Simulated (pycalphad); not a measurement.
Source of the numbers: pycalphad with the COST 507 light-alloy database (1999); pressure 1 atm. These are 1990s assessments: newer ones move some temperatures and phases.

**Sn-0.3496Al (wt.%): equilibrium cooling sequence**

| T (°C) | phases above | phases below |
|---|---|---|
| 229.9 | liquid | bct (Sn) + liquid |
| 229 ± 1 | bct (Sn) + liquid | bct (Sn) + fcc |

Changes were sought between steps of 10 K, so a narrower field can be missed.
